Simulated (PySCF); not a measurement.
Gas-phase reaction: 2 SiF3NH2 + SiH4 ⇌ H2SiNH + 2 SiHF3 + NH3

Energies from PySCF, thermal terms from the rigid-rotor harmonic-oscillator model, ideal gas at 1 bar. † marks an energy on the PBE0/def2-TZVP geometry and frequencies; other levels use their own. All species are closed-shell singlets. SiF3NH2, H2SiNH: computed as isolated molecules; such fragments, hydroxides, amides, oligomers or adducts are transient or little studied in the gas. The harmonic model lacks anharmonicity and excited electronic states, which grow with temperature; levels with a mode under 35 cm⁻¹ are left out. Internal rotation in SiF3NH2 is treated as a harmonic vibration of one conformer, which makes the entropy rough.

ΔH° and ΔS° at 298 K: BLYP/def2-TZVP† 268 kJ, 136 J/K; HF/def2-TZVP† 349 kJ, 136 J/K; PBE0/def2-TZVP 326 kJ, 136 J/K; r2SCAN/def2-TZVP† 325 kJ, 136 J/K; ωB97M-V/def2-TZVP† 328 kJ, 136 J/K.

**Question.** With the heat capacities included, give log10 K (1 bar) at 500, 800, 1400, 1800, 2500 K from BLYP/def2-TZVP†, HF/def2-TZVP†, PBE0/def2-TZVP, r2SCAN/def2-TZVP†, ωB97M-V/def2-TZVP†.

**Answer.** 
| T (K) | BLYP/def2-TZVP† | HF/def2-TZVP† | PBE0/def2-TZVP | r2SCAN/def2-TZVP† | ωB97M-V/def2-TZVP† |
|---|---|---|---|---|---|
| 500 | -21.0 | -29.5 | -27.1 | -27.0 | -27.3 |
| 800 | -10.7 | -16.0 | -14.5 | -14.4 | -14.6 |
| 1400 | -3.6 | -6.6 | -5.8 | -5.7 | -5.8 |
| 1800 | -1.5 | -3.9 | -3.2 | -3.2 | -3.3 |
| 2500 | 0.4 | -1.3 | -0.8 | -0.8 | -0.9 |
